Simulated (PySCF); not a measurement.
tellurophene (C$_{4}$H$_{4}$Te), singlet, at a GFN2-xTB geometry (core potentials on Te); PySCF with R2SCAN/def2-SV(P).

Here is a job for PySCF.
```python
from pyscf import gto, scf, dft

mol = gto.M(
    atom='''
C     0.51514840   -1.96389458   -0.63114858
C    -0.89984360   -1.82959129   -0.60289761
C    -1.40051607   -0.63668794   -0.22155622
Te    0.07551653    0.74466981    0.24224604
C     1.24591129   -0.88787232   -0.27439338
H     0.97480673   -2.89421104   -0.92779972
H    -1.53762454   -2.65574482   -0.87763785
H    -2.44786994   -0.40604627   -0.15809830
H     2.31962786   -0.85855104   -0.25328362
''',
    basis='def2-sv(p)',
    ecp={'Te': 'def2-sv(p)'},
    verbose=4,
)

mf = dft.RKS(mol)
mf.xc = 'r2scan'
mf.grids.level = 2
mf.kernel()
mf.analyze()
```

It wrote (shortened):

```
PySCF version 2.14.0

[INPUT] verbose = 4
[INPUT] num. atoms = 9
[INPUT] num. electrons = 52
[INPUT] charge = 0
[INPUT] spin (= nelec alpha-beta = 2S) = 0
[INPUT] symmetry False subgroup None
[INPUT] Mole.unit = angstrom
[INPUT] Symbol           X                Y                Z      unit          X                Y                Z       unit  Magmom
[...]
nuclear repulsion = 233.95945750782
number of shells = 42
number of NR pGTOs = 173
number of NR cGTOs = 90
basis = def2-sv(p)
ecp = {'Te': 'def2-sv(p)'}

******** <class 'pyscf.dft.rks.RKS'> ********
method = RKS
initial guess = minao
damping factor = 0
level_shift factor = 0
DIIS = <class 'pyscf.scf.diis.CDIIS'>
diis_start_cycle = 1
diis_space = 8
diis_damp = 0
SCF conv_tol = 1e-09
SCF conv_tol_grad = None
SCF max_cycles = 50
direct_scf = True
direct_scf_tol = 1e-13
XC library pyscf.dft.libxc version 7.1.2
    S. Lehtola, C. Steigemann, M. J. T. Oliveira, and M. A. L. Marques,  SoftwareX 7, 1–5 (2018)
XC functionals = r2scan
    J. W. Furness, A. D. Kaplan, J. Ning, J. P. Perdew, and J. Sun,  J. Phys. Chem. Lett. 11, 8208–8215 (2020)
    J. W. Furness, A. D. Kaplan, J. Ning, J. P. Perdew, and J. Sun,  J. Phys. Chem. Lett. 11, 9248–9248 (2020)
    J. W. Furness, A. D. Kaplan, J. Ning, J. P. Perdew, and J. Sun,  J. Phys. Chem. Lett. 11, 8208–8215 (2020)
    J. W. Furness, A. D. Kaplan, J. Ning, J. P. Perdew, and J. Sun,  J. Phys. Chem. Lett. 11, 9248–9248 (2020)
radial grids:
    Treutler-Ahlrichs [JCP 102, 346 (1995); DOI:10.1063/1.469408] (M4) radial grids

becke partition: Becke, JCP 88, 2547 (1988); DOI:10.1063/1.454033
pruning grids: <function nwchem_prune>
grids dens level: 2
symmetrized grids: False
atomic radii adjust function: <function treutler_atomic_radii_adjust>
small_rho_cutoff = 0
Set gradient conv threshold to 3.16228e-05
Initial guess from minao.
tot grids = 80368
init E= -395.461155479284
[...]
cycle= 1 E= -419.649487143968  delta_E= -24.2  |g|= 3.51  |ddm|= 9.03
[...]
cycle= 2 E= -407.587299143626  delta_E= 12.1  |g|= 6.62  |ddm|= 37.9
[...]
cycle= 3 E= -422.228061393078  delta_E= -14.6  |g|=  1.3  |ddm|= 37.4
[...]
cycle= 4 E= -422.136933397726  delta_E= 0.0911  |g|= 1.41  |ddm|=    3
[...]
cycle= 5 E= -422.653945849538  delta_E= -0.517  |g|= 0.308  |ddm|= 1.44
[...]
cycle= 6 E= -422.687510753904  delta_E= -0.0336  |g|= 0.131  |ddm|= 0.624
[...]
cycle= 7 E= -422.692751448207  delta_E= -0.00524  |g|= 0.0258  |ddm|= 0.171
[...]
cycle= 8 E= -422.692974471439  delta_E= -0.000223  |g|= 0.00266  |ddm|= 0.0494
[...]
cycle= 9 E= -422.692977439801  delta_E= -2.97e-06  |g|= 0.000339  |ddm|= 0.00524
[...]
cycle= 10 E= -422.692977478687  delta_E= -3.89e-08  |g|= 2.79e-05  |ddm|= 0.000722
[...]
cycle= 11 E= -422.692977478768  delta_E= -8.17e-11  |g|= 1.99e-05  |ddm|= 7.13e-05
[...]
Extra cycle  E= -422.692977477882  delta_E= 8.87e-10  |g|= 5.65e-05  |ddm|= 8.56e-05
converged SCF energy = -422.692977477882
**** SCF Summaries ****
Total Energy =                        -422.692977477881641
Nuclear Repulsion Energy =             233.959457507819849
One-electron Energy =                -1139.374050118118703
Two-electron Energy =                  482.721615132417242
Two-electron Coulomb Energy =          526.668828307678041
DFT Exchange-Correlation Energy =      -43.947213175260814
HOMO-LUMO gap [eV] =                     4.316412010312876
**** MO energy ****
[...]
Dipole moment(X, Y, Z, Debye):  0.00470,  0.05195,  0.01692
```
